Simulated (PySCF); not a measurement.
Gas-phase reaction: GeH₂F₂ + 2 GeH₃ → Ge₃H₈ + 2 F

Energies from PySCF, thermal terms from the rigid-rotor harmonic-oscillator model, ideal gas at 1 bar. † marks an energy on the PBE0/def2-TZVP geometry and frequencies. MP2 and CCSD(T) freeze the core. Open shells (unrestricted): GeH₃ (multiplicity 2), F (multiplicity 2, electronic degeneracy 6); the rest are closed-shell singlets. Spin-orbit splitting is ignored; it lowers the true energy and changes the entropy of F. Ge: all electrons, no relativistic terms. GeH₂F₂, GeH₃: computed as isolated molecules; such fragments, hydroxides, amides, oligomers or adducts are transient or little studied in the gas. MP2 isn't extrapolated to the basis-set limit; its ΔH°(298 K) is 499.3 kJ in def2-SVP and 516.9 kJ in def2-TZVPP. CCSD(T) isn't extrapolated to the basis-set limit. The harmonic model lacks anharmonicity and excited electronic states, which grow with temperature; levels with a mode under 35 cm⁻¹ are left out. Internal rotation in Ge₃H₈ is treated as a harmonic vibration of one conformer, which makes the entropy rough.

```
level              ΔE electronic, kJ  ΔH°(298 K), kJ  ΔS°(298 K), J/K  ΔG°(1600 K), kJ
-----------------  -----------------  --------------  ---------------  ---------------
BLYP/def2-TZVP†                  523             529              -29              541
CCSD(T)/def2-SVP†                443             450              -29              462
MP2/def2-SVP†                    493             499              -29              511
MP2/def2-TZVPP†                  510             517              -29              529
PBE0/def2-QZVP†                  470             477              -29              489
```
ΔH° is lowest at CCSD(T)/def2-SVP† and highest at BLYP/def2-TZVP†. No reference value is set beside these.
